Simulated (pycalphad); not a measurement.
An equivalent pycalphad script:

```python
from pycalphad import Database, equilibrium, calculate, variables as v
import numpy as np
db = Database('COST507.tdb')
comps = ['CU', 'AL', 'VA']
phases = ['ALCU_DELTA', 'ALCU_EPSILON', 'ALCU_ETA', 'ALCU_PRIME', 'ALCU_THETA', 'ALCU_ZETA', 'BCC_A2', 'FCC_A1', 'GAMMA_D83', 'GAMMA_H', 'LIQUID']
eq = equilibrium(db, comps, phases, {v.X('AL'): 0.1186, v.T: np.arange(1500, 499, -25), v.P: 101325, v.N: 1}, output=['HM', 'SM'])
```

All values are pycalphad results on the COST 507 light-alloy database (1999) (1 atm), not direct measurements. The data set is of 1999 and partly superseded. Phase fractions are per mole of atoms. Diffusion is slow at the low end, where real alloys seldom reach equilibrium.

Results at three of the temperatures:

```
T = 1175.00 K, P = 101325 Pa, N = 1 mol of atoms
G = -69292 J/mol, H = 15548 J/mol, S = 72.20 J/(mol K)  (SER reference)
chemical potentials (J/mol): Cu -61331, Al -128460
phase             fraction      x(Cu)      x(Al)
FCC_A1              1.0000     0.8814     0.1186
```

```
T = 950.00 K, P = 101325 Pa, N = 1 mol of atoms
G = -53722 J/mol, H = 8972 J/mol, S = 65.99 J/(mol K)  (SER reference)
chemical potentials (J/mol): Cu -46073, Al -110568
phase             fraction      x(Cu)      x(Al)
FCC_A1              1.0000     0.8814     0.1186
```

```
T = 625.00 K, P = 101325 Pa, N = 1 mol of atoms
G = -34066 J/mol, H = -133 J/mol, S = 54.29 J/(mol K)  (SER reference)
chemical potentials (J/mol): Cu -26822, Al -87901
phase             fraction      x(Cu)      x(Al)
FCC_A1              1.0000     0.8814     0.1186
```

Changes of the phase set, refined by bisection:

```tsv
T (°C)	phases above	phases below
1067.8	liquid	fcc + liquid
1063.3	fcc + liquid	fcc
```

FCC_A1 is fcc.
